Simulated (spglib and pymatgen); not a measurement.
```
MgPt
1.0
    5.04225     0.00000     0.00000
    0.00000     5.04225     0.00000
    0.00000     0.00000     5.04225
Mg Pt
4 4
Cartesian
  0.78513   1.73600   3.30625
  1.73600   3.30625   0.78513
  3.30625   0.78513   1.73600
  4.25712   4.25712   4.25712
  4.30290   3.26047   1.78178
  3.26047   1.78178   4.30290
  1.78178   4.30290   3.26047
  0.73935   0.73935   0.73935
```

Q: Compute the reciprocal basis b1, b2, b3 (a_i·b_j = 2π δ_ij).

A: rows in 1/Å:
```
1.2461  0.0000  0.0000
0.0000  1.2461  0.0000
0.0000  0.0000  1.2461
```

Zone volume 1.935 Å⁻³.

Q: How many irreducible k-points remain of a Γ-centred 10×10×10 mesh, with time reversal?

A: 76 of 1000.

Q: Which high-symmetry points and path would a band plot use?

A: Several could match; the one computed here: the path of Hinuma et al. (seekpath, lattice type cP1): Γ–X, X–M, M–Γ, Γ–R, R–X, R–M, M–X_1.

```tsv
point	k1	k2	k3
Γ	0.0000	0.0000	0.0000
X	0.0000	0.5000	0.0000
M	0.5000	0.5000	0.0000
R	0.5000	0.5000	0.5000
X_1	0.5000	0.0000	0.0000
```

Coordinates from mp-12651 of the Materials Project (computed, not measured). (spglib and pymatgen; tolerance 0.01 Å.)
